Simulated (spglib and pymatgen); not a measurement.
## Nd(P$_{3}$Os)$_{4}$ structure problem

```
CELL_PARAMETERS angstrom
     -4.04685     4.04685     4.04685
      4.04685    -4.04685     4.04685
      4.04685     4.04685    -4.04685
ATOMIC_POSITIONS crystal
  Nd 0.00000 0.00000 0.00000
  P  0.35724 0.21434 0.85710
  P  0.64276 0.78566 0.14290
  P  0.35724 0.50014 0.14290
  P  0.64276 0.49986 0.85710
  P  0.85710 0.35724 0.21434
  P  0.14290 0.64276 0.78566
  P  0.14290 0.35724 0.50014
  P  0.85710 0.64276 0.49986
  P  0.21434 0.85710 0.35724
  P  0.78566 0.14290 0.64276
  P  0.50014 0.14290 0.35724
  P  0.49986 0.85710 0.64276
  Os 0.00000 0.00000 0.50000
  Os 0.50000 0.50000 0.50000
  Os 0.00000 0.50000 0.00000
  Os 0.50000 0.00000 0.00000
```

### Question
Give the reciprocal lattice vectors (with 2π) and the volume of the Brillouin zone.

### Answer
rows in 1/Å:
```
0.0000  0.7763  0.7763
0.7763  0.0000  0.7763
0.7763  0.7763  0.0000
```

Zone volume 0.9357 Å⁻³.

### Question
How many irreducible k-points remain of a Γ-centred 6×6×6 mesh, with time reversal?

### Answer
18 of 216.

Structure: Materials Project mp-1188451, relaxed with DFT. (spglib and pymatgen; tolerance 0.01 Å.)
